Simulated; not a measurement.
# Gaps and decay in BP/AlN stacks, part 3 of 3

Wanted: band edges and complex bands along the stacking of BP/AlN. The crystals are BP zinc blende(111) and AlN zinc blende(111), on a common net of side 3.217 Å (+0.0 % and +3.4 % against typed lattice constants near PBE's). Layer spacings come from each crystal relaxed along the normal on that net, and the joins take the mean spacing. The stacks are then relaxed. The first steps treat the bulk crystals alone. r2SCAN has lattice constants of its own, so the true strain differs.

r2SCAN DFT, plane waves, PAW files (the session's first sound run).

So far. Step 10 (Band edges of the superlattice, atomic layers of each …): For the gap on the k-mesh, step 7 gave 1.31 eV; this run, with 12 atoms and atomic layers of each crystal 6×6, gives 1.27 eV. Step 11 (Minibands and complex bands along the stacking, atomic …): At the listed wavevectors the last open channel is at -0.90 eV and the next at +1.32 eV on the grid, wider than the gap, since narrow bands can fall between grid energies.

## Step 12: Relaxing the interfaces, stack BP 6 / AlN 2, atomic layers of each crystal 6×2

This step: r2SCAN DFT, plane waves, PAW files.

System of this step: BP (6) / AlN (2). The cell holds 8 atoms: 3 P, 3 B, 1 N and 1 Al. Cell: a = 3.217 Å, b = 3.217 Å, c = 10.508 Å, α = 98.8°, β = 81.2°, γ = 120.0°. Regions: 0: BP, 6 atoms (3 P and 3 B); 1: AlN, 2 atoms (1 N and 1 Al). The structure's axis is c.

The input, input.yaml:

```yaml
crystal:
  lattice:
    - [3.217, 0.0, 0.0]
    - [-1.6085, 2.786003724, 0.0]
    - [1.6085, -0.928667908, 10.3426138596]
  atoms:
    - { symbol: P, position: [0.0, 0.0, 0.0] }
    - { symbol: B, position: [0.3122911607, 0.6877088393, 0.0631265178] }
    - { symbol: P, position: [0.2489651106, 0.7510348894, 0.2531046682] }
    - { symbol: B, position: [0.5612562713, 0.4387437287, 0.316231186] }
    - { symbol: P, position: [0.4979302212, 0.5020697788, 0.5062093365] }
    - { symbol: B, position: [-0.1897786181, 0.1897786181, 0.5693358543] }
    - { symbol: "N", position: [-0.2520189349, 0.2520189349, 0.7560568046] }
    - { symbol: Al, position: [0.0622403168, 0.9377596832, 0.8132790497] }
kpoints:
  mp_grid: { grid: [12, 12, 2] }
scf:
  occupations: { method: fixed }
  max_iter: 120
hamiltonian:
  xc: r2scan
output:
  eigenvalues: false
  forces: true
relax:
  f_tol: 0.02
  max_steps: 40
```

Started as:

```
$ dft run input.yaml --threads 4 --pin off --max-ram 8192MiB --backend cpu --events-out ev --progress --plain --runs-dir out
```

Run time: 41 s. Hardware: 4 threads of Arm Neoverse V2, shared host; peak memory 0.64 GiB; 2.7 min of CPU time.

Relaxation path:

```
step  energy less that of the first step (eV)  largest force component (eV/Å)
   1                                   0.0000                         10.2365
   2                                  -1.8330                          1.8459
   3                                  -2.1121                          0.6760
   4                                  -2.1262                          0.1986
   5                                  -2.1279                          0.0605
   6                                  -2.1280                          0.0017
```

The atoms that moved most (Å):

```
atom     dx     dy      dz  length
 Al8  0.000  0.000  -0.294   0.294
  N7  0.000  0.000  -0.244   0.244
  P1  0.000  0.000   0.125   0.125
  B2  0.000  0.000   0.113   0.113
  B6  0.000  0.000   0.100   0.100
  P3  0.000  0.000   0.088   0.088
  B4  0.000  0.000   0.070   0.070
  P5  0.000  0.000   0.043   0.043
```

The largest force component on a free atom ends at 0.0017 eV/Å.

## Step 13: Band edges of the superlattice, atomic layers of each crystal 6×2

The input, input.yaml:

```yaml
crystal:
  lattice:
    - [3.217, 0.0, 0.0]
    - [-1.6085, 2.786003724, 0.0]
    - [1.6085, -0.928667908, 10.3426138596]
  atoms:
    - { symbol: P, position: [-0.0040339608, 0.0040339608, 0.012067581] }
    - { symbol: B, position: [0.3086469053, 0.6913530947, 0.0740300428] }
    - { symbol: P, position: [0.246117318, 0.753882682, 0.2616423464] }
    - { symbol: B, position: [0.5589957444, 0.4410042556, 0.3230198649] }
    - { symbol: P, position: [0.4965569869, 0.5034430131, 0.5103460288] }
    - { symbol: B, position: [-0.1929848485, 0.1929848485, 0.5789754486] }
    - { symbol: "N", position: [-0.2441349715, 0.2441349715, 0.7324221765] }
    - { symbol: Al, position: [0.0717223538, 0.9282776462, 0.7848399281] }
kpoints:
  mp_grid: { grid: [12, 12, 2] }
  band_path: { path: [VBM, CBM], npoints: 24 }
scf:
  occupations: { method: fixed }
  max_iter: 120
hamiltonian:
  xc: r2scan
output:
  eigenvalues: true
  write_potential: true
  write_density: true
  volumetric_format: npy
```

Wall time 38 s (4 threads); peak memory 0.62 GiB.

The searched edges give 1.47 eV, under the 1.49 eV of the mesh, which misses an edge.

Between step 7 and this run (8 atoms and atomic layers of each crystal 6×2) the value for the gap on the k-mesh moves from 1.31 eV to 1.49 eV.

## Step 14: Minibands and complex bands along the stacking, atomic layers of each crystal 6×2

This step: r2SCAN DFT, plane waves, PAW files; complex bands by layer matching along the plane's normal.

input.yaml: that of step 13 with these lines changed.

```diff
@@ -16,3 +16,2 @@
   mp_grid: { grid: [12, 12, 2] }
-  band_path: { path: [VBM, CBM], npoints: 24 }
 scf:
@@ -24,4 +23,6 @@
   eigenvalues: true
-  write_potential: true
-  write_density: true
-  volumetric_format: npy
+  transmission:
+    leads: [[0, 0]]
+    kpoints: [[0.0, 0.0], [0.4479, -0.4479]]
+    e_range: [-1.5, 2.97]
+    de: 0.06
```

Wall time 14 s (4 threads); peak memory 0.62 GiB.

At the listed wavevectors the last open channel is at -0.54 eV and the next at +1.50 eV on the grid, wider than the gap, since narrow bands can fall between grid energies. At +0.72 eV, the grid energy nearest the filling level (the middle of the gap on the SCF mesh), the slowest state at the listed wavevectors decays with κ = 0.171 Å⁻¹, its amplitude falling by e over 5.9 Å.

## Step 15: The same cell, other settings

This step: r2SCAN DFT, plane waves, PAW files; complex bands by layer matching along the plane's normal; changed: magnetization = null, crystal.atoms[0].spin = 2.0.

This run repeats an earlier one, its twin (the minibands run), with one setting changed (starting moments or atoms; files written aside). The setting was drawn as a possible misstep, on purpose.

input.yaml: that of step 14 with these lines changed.

```diff
@@ -6,3 +6,3 @@
   atoms:
-    - { symbol: P, position: [-0.0040339608, 0.0040339608, 0.012067581] }
+    - { symbol: P, position: [-0.0040339608, 0.0040339608, 0.012067581], spin: 2.0 }
     - { symbol: B, position: [0.3086469053, 0.6913530947, 0.0740300428] }
```

It took 0.02 s on 4 threads; peak memory 0.031 GiB.

The run ended with an error.

The program's message: “Error: inconsistent input (magnetization.spin_polarized): false but per-atom `spin:`, `per_species`, `initial_magnetization`, `magnetic_field`, or `spin_locking` is set”

The change that led to it: crystal.atoms[0].spin = 2.0.

## Step 16: Results

```
gap, 2+8 layers                                    : 1.31 eV
gap, 6+6 layers                                    : 1.27 eV
gap, 6+2 layers                                    : 1.47 eV
least decay at +0.66 eV, listed points, 2+8 layers : 0.228 Å⁻¹
least decay at +0.66 eV, listed points, 6+6 layers : 0.188 Å⁻¹
least decay at +0.72 eV, listed points, 6+2 layers : 0.171 Å⁻¹
```

What this shows: The gap is smallest for 6+6 layers and largest for 6+2, a spread of 0.20 eV (1.27 to 1.47 eV). Only the second crystal's layer differs between these two. Thickening the second crystal alone, from 2 to 6 planes, takes the gap from 1.47 to 1.27 eV. r2SCAN still narrows gaps, if less than LDA and GGA do.

[Logs are printed without paths, hosts, clocks, repeated set-up lines and the standing remarks that a program may print on its own settings, such as how far it seeks lower states.]

[Hosts, paths, dates, database ids (printed as entryN), source tags and the programs' standing remarks are cut or masked in the printed files.]
